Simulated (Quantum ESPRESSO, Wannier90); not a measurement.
## AlNi3 (Cu3Au type), plane waves to Wannier functions

```xyz
4
Lattice="3.5231 0.0000 0.0000 0.0000 3.5231 0.0000 0.0000 0.0000 3.5231" Properties=species:S:1:pos:R:3 pbc="T T T"
Al     0.0000     0.0000     0.0000
Ni     0.0000     1.7615     1.7615
Ni     1.7615     0.0000     1.7615
Ni     1.7615     1.7615     0.0000
```
Starting moments (μB, in the order of the record's atoms Al Ni Ni Ni): 0.0 2.0 2.0 2.0.

Materials Project entry mp-2593; symmetrised, unrelaxed at this level. Not found in the COD (Crystallography Open Database) copy used; not checked further. Computed values, not measurements, from PBE: Quantum ESPRESSO (norm-conserving PseudoDojo potentials, cutoff 79 Ry, spinors with spin-orbit coupling, ferromagnetic start along z) on a Γ-centred 4×4×4 mesh, then Wannier90. Density: 12×12×12 mesh, cold smearing 0.01 Ry. Only the ferromagnetic state was computed; other magnetic orders were not tried.

A tight-binding model is made by disentanglement and projection with no localisation steps (num_iter = 0), so the 62 orbitals stay atom-like: hydrogen-like Al: s;p; Ni: s;p;d, axes along x, y, z; frozen window up to 3.00 eV relative to the Fermi level. It follows pw.x to 25 meV rms for states up to 1.0 eV relative to the Fermi level. Matrix elements depend on this choice of orbitals and windows.

Task: What are the on-site energies relative to the Fermi level, and how fast do the hoppings decay?

Result: 
| atom | orbitals | energy (eV) |
|---|---|---|
| Al1 | s↑ | 4.69 |
| Al1 | s↓ | 4.66 |
| Al1 | pz↑ px↑ py↑ | 10.52 |
| Al1 | pz↓ px↓ py↓ | 10.47 |
| Ni2 | s↑ | 6.51 |
| Ni2 | s↓ | 6.55 |
| Ni2 | pz↑ py↑ | 12.10 |
| Ni2 | pz↓ py↓ | 12.09 |
| Ni2 | px↑ | 13.49 |
| Ni2 | px↓ | 13.51 |
| Ni2 | dz2↑ | -1.86 |
| Ni2 | dz2↓ | -1.61 |
| Ni2 | dxz↑ dxy↑ | -1.98 |
| Ni2 | dxz↓ dxy↓ | -1.55 |
| Ni2 | dyz↑ | -2.03 |
| Ni2 | dyz↓ | -1.83 |
| Ni2 | dx2-y2↑ | -1.76 |
| Ni2 | dx2-y2↓ | -1.57 |
| Ni3 | s↑ | 6.51 |
| Ni3 | s↓ | 6.55 |
| Ni3 | pz↑ px↑ | 12.10 |
| Ni3 | pz↓ px↓ | 12.09 |
| Ni3 | py↑ | 13.49 |
| Ni3 | py↓ | 13.51 |
| Ni3 | dz2↑ | -1.86 |
| Ni3 | dz2↓ | -1.61 |
| Ni3 | dxz↑ | -2.03 |
| Ni3 | dxz↓ | -1.83 |
| Ni3 | dyz↑ dxy↑ | -1.98 |
| Ni3 | dyz↓ dxy↓ | -1.55 |
| Ni3 | dx2-y2↑ | -1.76 |
| Ni3 | dx2-y2↓ | -1.57 |
| Ni4 | s↑ | 6.51 |
| Ni4 | s↓ | 6.55 |
| Ni4 | pz↑ | 13.49 |
| Ni4 | pz↓ | 13.51 |
| Ni4 | px↑ py↑ | 12.10 |
| Ni4 | px↓ py↓ | 12.09 |
| Ni4 | dz2↑ | -1.71 |
| Ni4 | dz2↓ dxz↓ dyz↓ | -1.54 |

```
distance of the centres (Å)  largest modulus (eV)
---------------------------  --------------------
2–3                                           2.2
3–4                                          0.36
4–5                                          0.46
5–6                                          0.13
6–7                                         0.052
```
